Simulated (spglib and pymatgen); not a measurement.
Nd2FeSi2Ru structure problem

An unreduced description of a crystal follows.

```
Nd2FeSi2Ru
1.0
    5.15199    -2.77384    -5.60790
    2.18797     1.92721    -7.56204
   -0.10255     4.04233     1.00053
Fe Nd Ru Si
1 2 1 2
Direct
  0.06327   0.13165   0.48817
  0.24506   0.63165   0.66996
  0.38148   0.13165   0.30638
  0.56327   0.63165   0.48817
  0.89240   0.13165   0.81730
  0.73414   0.63165   0.15904
```

Task: What is the symmetry of this crystal? Give space group, standard cell and sites.

Result: Tetragonal, point group -42m, Pearson symbol tP6; the primitive cell holds 6 atoms. Sites, in one of the equivalent choices of origin:

Space group P-4m2 (No. 115); a = b = 4.1656 Å, c = 6.9523 Å, α = β = γ = 90.00°

| atom | site | symmetry | x | y | z |
|---|---|---|---|---|---|
| Nd | 2g | 2mm. | 0.5000 | 0.0000 | 0.3182 |
| Fe | 1a | -4m2 | 0.0000 | 0.0000 | 0.0000 |
| Si | 2g | 2mm. | 0.0000 | 0.5000 | 0.1709 |
| Ru | 1b | -4m2 | 0.5000 | 0.5000 | 0.0000 |

The structure is the DFT-relaxed one (GGA, GGA+U or r2SCAN) of Materials Project entry mp-1220277. By spglib and pymatgen, symprec 0.01 Å.
